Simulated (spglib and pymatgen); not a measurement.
The cell below is in an arbitrary setting: basis, origin, orientation and order of atoms are not standard.

```
Na2Gd2Ti3O10
1.0
  -19.33830   -20.59925    -4.52978
  -27.84913   -31.46215    -9.17826
   11.29587     8.50541     3.47941
Gd Na O Ti
2 2 10 3
Direct
  0.86831   0.60810   0.85773
  0.01991   0.60810   0.85773
  0.15621   0.60810   0.85773
  0.73201   0.60810   0.85773
  0.57481   0.10810   0.35773
  0.44411   0.10810   0.35773
  0.51171   0.60810   0.85773
  0.37651   0.60810   0.85773
  0.81341   0.10810   0.35773
  0.07481   0.10810   0.35773
  0.65181   0.60810   0.85773
  0.23641   0.60810   0.85773
  0.31341   0.10810   0.35773
  0.94411   0.10810   0.35773
  0.59011   0.60810   0.85773
  0.44411   0.60810   0.85773
  0.29811   0.60810   0.85773
```

Problem. What is the symmetry of this crystal? Give space group, standard cell and sites.

Solution. Tetragonal, point group 4/mmm, Pearson symbol tI34; the primitive cell holds 17 atoms. Sites, in one of the equivalent choices of origin:

Space group I4/mmm (No. 139); a = 3.832 Å, b = 3.832 Å, c = 28.615 Å, α = 90.00°, β = 90.00°, γ = 90.00°

| atom | site | symmetry | x | y | z |
|---|---|---|---|---|---|
| Na | 4e | 4mm | 0.0000 | 0.0000 | 0.2879 |
| Gd | 4e | 4mm | 0.0000 | 0.0000 | 0.4242 |
| Ti | 4e | 4mm | 0.0000 | 0.0000 | 0.1460 |
| Ti | 2a | 4/mmm | 0.0000 | 0.0000 | 0.0000 |
| O | 8g | 2mm. | 0.0000 | 0.5000 | 0.1307 |
| O | 4e | 4mm | 0.0000 | 0.0000 | 0.2077 |
| O | 4c | mmm. | 0.0000 | 0.5000 | 0.0000 |
| O | 4e | 4mm | 0.0000 | 0.0000 | 0.0676 |

Structure: Materials Project mp-20763, relaxed with DFT. (spglib and pymatgen; tolerance 0.01 Å.)
